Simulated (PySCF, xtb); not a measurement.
ClH₃OSi, SMILES O[SiH2]Cl.

GFN2-xTB (xtb) at its own geometry gives an orbital gap of 6.43 eV and a dipole moment of 1.71 D.

Coordinates come from a r2SCAN-D4/def2-TZVP optimisation. One conformer was computed; it need not be the lowest.

What does ωB97X/def2-TZVPD (PySCF) give? (Estimate from the structure and the level; the computed values follow.)

gap 12.78 eV (levels -11.36 and 1.42 eV), dipole 1.44 D.
